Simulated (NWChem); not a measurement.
System: C₂H₄F₂OSi; SMILES C=CO[SiH](F)F

The following NWChem deck was run.

```
start job
memory heap 200 mb stack 900 mb global 1100 mb
geometry units angstroms noautosym nocenter noautoz
  C      0.535567    -2.426807     0.084896
  C     -0.612637    -1.827115    -0.228229
  O     -0.801927    -0.488563    -0.367309
  Si     0.003279     0.749711     0.355160
  F     -0.646135     2.090405    -0.229639
  F      1.555763     0.739944    -0.063588
  H      1.464341    -1.870862     0.237426
  H      0.564984    -3.513940     0.167544
  H     -1.532847    -2.387636    -0.420927
  H     -0.097594     0.720219     1.821841
end
basis spherical
  * library pcsseg-1
end
dft
  xc slater vwn_5
  iterations 150
end
property
  shielding
end
task dft property
```

Structure relaxed at the PBE0/def2-SVP level.

GIAO values for the isolated, static molecule; σ is the absolute isotropic shielding, δ = σ(reference) − σ with the isolated reference molecule computed at the same levels (13C: tetramethylsilane, 19F: trichlorofluoromethane, 1H: tetramethylsilane, 17O: water, 29Si: tetramethylsilane).

Atoms are numbered as in the input.

Question: Give the results of this calculation. (LDA (Slater exchange, VWN5)/pcSseg-1, GIAO.) Quantities: δ C1 (ppm); δ O3 (ppm); δ Si4 (ppm); δ F5 (ppm); δ H8 (ppm); δ H9 (ppm); δ H10 (ppm).

Answer: 
| Property | Result |
|---|---|
| δ C1 (ppm) | 104.5 |
| δ O3 (ppm) | 176.3 |
| δ Si4 (ppm) | -56.8 |
| δ F5 (ppm) | -157.5 |
| δ H8 (ppm) | 4.57 |
| δ H9 (ppm) | 6.42 |
| δ H10 (ppm) | 4.99 |
